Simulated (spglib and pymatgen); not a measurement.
```cif
data_Ba8Nd4O24Sb4
_chemical_formula_sum 'Ba8 Nd4 Sb4 O24'
_space_group_name_H-M_alt 'Fm-3m'
_space_group_IT_number 225
_space_group_name_Hall '-F 4 2 3'
_cell_length_a 8.67942
_cell_length_b 8.67942
_cell_length_c 8.67942
_cell_angle_alpha 90.000
_cell_angle_beta 90.000
_cell_angle_gamma 90.000
loop_
_atom_site_label
_atom_site_type_symbol
_atom_site_symmetry_multiplicity
_atom_site_Wyckoff_symbol
_atom_site_fract_x
_atom_site_fract_y
_atom_site_fract_z
_atom_site_occupancy
Ba1 Ba 8 c 0.25000 0.25000 0.25000 1
Nd1 Nd 4 b 0.50000 0.50000 0.50000 1
Sb1 Sb 4 a 0.00000 0.00000 0.00000 1
O1 O 24 e 0.00000 0.00000 0.23237 1
```

With the formal charges Ba +2, Nd +3, Sb +5, O -2, give the electrostatic site potentials and the Ewald energy per formula unit.

Ewald energy -343.81 eV per Ba2NdSbO6 (-33173 kJ/mol). Potentials: Ba (8c) -17.82 V, Nd (4b) -31.32 V, Sb (4a) -51.68 V, O (24e) 22.00 V (zero of potential: the cell average). This is the point-charge term alone, without repulsion, polarisation or covalency.

Coordinates from mp-14292 of the Materials Project (computed, not measured). (spglib and pymatgen; tolerance 0.01 Å.)
